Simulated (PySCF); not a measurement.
NiO2, SMILES [O]=[Ni]=[O], multiplicity 1.

Geometry: B3LYP-D3(BJ)/def2-TZVP. The geometry has at least one imaginary mode, so it is a saddle point at that level. The multiplicity is an assumed one; other spin states were not compared.

These are B3LYP-D3(BJ)/def2-TZVP (PySCF 2.14.0) values and carry that method's errors.

Frequencies are harmonic and unscaled.

Modes within 1.5 cm⁻¹ of each other (mostly degenerate sets) share a row, with their intensities summed.

Computed normal modes with their intensities:
```csv
mode,ν (cm⁻¹),IR (km/mol),Raman (Å⁴/amu),depolarisation,moving atoms (share of kinetic energy)
1–2,96i,34.5,0.0,–,"O 65 %, Ni 35 %"
3,878,0.0,36.3,0.28,O 100 %
4,1111,84.1,0.0,–,"O 65 %, Ni 35 %"
```
